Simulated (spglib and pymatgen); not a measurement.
LuB2Ru3 structure problem

A powder of LuB2Ru3 is hexagonal.

Simulated powder pattern, Cu Kα1, λ = 1.54056 Å (kinematic, ideal powder, no thermal factors, no anomalous dispersion; the 18 strongest lines at most, above 1 %, up to 2θ = 90°):

| 2θ (°) | I/Imax (%) |
|---|---|
| 18.82 | 8.5 |
| 29.65 | 4.1 |
| 32.91 | 5.2 |
| 35.35 | 80 |
| 38.18 | 100 |
| 44.88 | 48 |
| 49.07 | 7.4 |
| 51.28 | 1.9 |
| 60.35 | 34 |
| 61.56 | 8.7 |
| 67.19 | 14 |
| 69.01 | 19 |
| 71.59 | 1.2 |
| 74.79 | 27 |
| 76.87 | 1.2 |
| 80.00 | 15 |
| 81.71 | 11 |
| 89.24 | 1.2 |

What lattice and cell parameters give these lines?

Centring P, a = b = 5.439 Å, c = 3.011 Å, α = β = 90.00°, γ = 120.00°. Lines: 18.82° (1 0 -1 0), 29.65° (0001), 32.91° (1 1 -2 0), 35.35° (1 0 -1 1), 38.18° (2 0 -2 0), 44.88° (1 1 -2 1), 49.07° (2 0 -2 1), 51.28° (2 1 -3 0), 60.35° (2 1 -3 1), 61.56° (0002), 67.19° (3 0 -3 1), 69.01° (2 2 -4 0), 71.59° (1 1 -2 2), 74.79° (2 0 -2 2), 76.87° (2 2 -4 1), 80.00° (3 1 -4 1), 81.71° (4 0 -4 0), 89.24° (4 0 -4 1). The structure behind the pattern has space group P6/mmm (No. 191); the lines alone need not fix it.

Coordinates from mp-5578 of the Materials Project (computed, not measured). Analysis: spglib and pymatgen, 0.01 Å.
